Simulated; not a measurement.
Band structure of Zn₂SeS (P1, 4 atoms in the cell).

```
Zn2SeS
1.0
    3.90929     0.00000     0.00000
    0.00000     3.90929     0.00000
    0.00000     0.00000     5.52212
Zn Se S
2 1 1
Direct
  0.51062   0.98869   0.75631
  0.99391   0.50904   0.23499
  0.00009   0.99796   0.50170
  0.49538   0.50431   0.00701
```

Level of theory: PBEsol, PAW files made with PBE (plane waves).

Settings: kpoints.mp_grid.grid = 5 5 4; hamiltonian.xc = pbesol; hamiltonian.pseudopotentials = {kind: paw} (an earlier, softer set of the program's PAW files); scf.occupations.method = fixed; kpoints.band_path.npoints = 8.

The starting cell comes from a database of computed structures (which also holds hypothetical and non-ambient phases and stackings), without a prior relaxation at this level. Its atoms were displaced at random from the sites of space group no. 115.

### Question
Predict the gap along the standard path and the places of the band edges.

### Answer
The gap along the path is 1.47 eV, direct at Γ to within 0.01 eV.

Levels in eV from the top of the valence band on the path, bands 20 to 27:
| point | 20 | 21 | 22 | 23 | 24 | 25 | 26 | 27 |
|---|---|---|---|---|---|---|---|---|
| Γ | -2.34 | -0.12 | -0.07 | 0.00 | 1.47 | 2.95 | 3.57 | 5.92 |
| X | -2.68 | -2.58 | -1.41 | -0.71 | 4.04 | 4.47 | 5.90 | 6.41 |
| M | -2.50 | -2.32 | -2.31 | -2.14 | 2.76 | 3.10 | 3.52 | 3.64 |
| Z | -1.70 | -1.60 | -1.07 | -1.03 | 3.77 | 3.96 | 4.14 | 4.35 |
| R | -1.37 | -0.92 | -0.88 | -0.66 | 2.59 | 2.79 | 6.16 | 6.39 |
| A | -2.96 | -2.88 | -2.86 | -2.76 | 5.26 | 5.43 | 5.60 | 5.73 |

Keys are those of the program.
